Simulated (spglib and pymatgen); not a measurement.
# YTe3 in Cmcm

Space group Cmcm (No. 63); a = 4.337 Å, b = 26.363 Å, c = 4.338 Å, α = β = γ = 90.00°

```
atom  site  symmetry       x       y       z
----  ----  --------  ------  ------  ------
Y       4c       m2m  0.0000  0.1716  0.7500
Te      4c       m2m  0.0000  0.0756  0.2500
Te      4c       m2m  0.0000  0.4244  0.2500
Te      4c       m2m  0.0000  0.7068  0.2500
```

**Question.** Do the factor-group analysis of the Γ-point phonons.

**Answer.** Point group mmm, 8 atoms in the primitive cell, 24 modes. Γ = 4Ag + 4B1g + 4B3g + 4B1u + 4B2u + 4B3u. Acoustic: B1u + B2u + B3u. IR active: 3B1u + 3B2u + 3B3u. Raman active: 4Ag + 4B1g + 4B3g. Silent: none. (Labels as in phonopy's character tables, standard setting.)

**Question.** State what symmetry allows for the dielectric, piezoelectric and elastic tensors.

**Answer.** 
- Point group: mmm
- Centre of inversion: yes
- Chiral (Sohncke) group: no
- Spontaneous polarisation: forbidden
- Dielectric tensor: 3 independent; non-zero ε11, ε22, ε33
- Piezoelectric tensor: all zero
- Elastic tensor: 9 independent; non-zero C11, C12, C13, C22, C23, C33, C44, C55, C66

(Cartesian frame: a along x, b in the xy plane; Voigt indices.)

Coordinates from mp-945077 of the Materials Project (computed, not measured). Analysis: spglib and pymatgen, 0.01 Å.
